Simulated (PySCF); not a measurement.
Gas-phase reaction: 4 NH3 + C4H8 (trans-2-butene) → 4 CH3NH2

Energies from PySCF (xtb for GFN2), thermal terms from the rigid-rotor harmonic-oscillator model, ideal gas at 1 bar. † marks an energy on the PBE0/def2-TZVP geometry and frequencies; other levels use their own. CCSD(T) freezes the core. All species are closed-shell singlets. CCSD(T) isn't extrapolated to the basis-set limit.

CCSD(T)/def2-SVP† gives ΔH°(298 K) = 69 kJ.

**Question.** What do GFN2-xTB, PBE0/def2-QZVP†, M06-2X/def2-TZVP† give?

**Answer.** GFN2-xTB: -68 kJ; PBE0/def2-QZVP†: 86 kJ; M06-2X/def2-TZVP†: 78 kJ. For scale, ΔH°(298 K) is 69 kJ at this level, 89 kJ at ωB97M-V/def2-TZVP†, and runs from -68 to 109 kJ over the 19 levels computed.
